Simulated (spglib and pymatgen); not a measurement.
Given:

```
LuTl
1.0
    3.59487     0.00000     0.00000
    0.00000     3.59487     0.00000
    0.00000     0.00000     3.94151
Lu Tl
1 1
Cartesian
  0.00000   0.00000   0.00000
  1.79743   1.79743   1.97076
```

Question: Reduce this cell to its standard setting and name the space group.

Answer: Tetragonal, point group 4/mmm, Pearson symbol tP2; the primitive cell holds 2 atoms. Sites, in one of the equivalent choices of origin:

Space group P4/mmm (No. 123); a = b = 3.595 Å, c = 3.942 Å, α = β = γ = 90.00°

| atom | site | symmetry | x | y | z |
|---|---|---|---|---|---|
| Lu | 1a | 4/mmm | 0.0000 | 0.0000 | 0.0000 |
| Tl | 1d | 4/mmm | 0.5000 | 0.5000 | 0.5000 |

Structure: Materials Project mp-1206747, relaxed with DFT. Worked out with spglib and pymatgen to 0.01 Å.
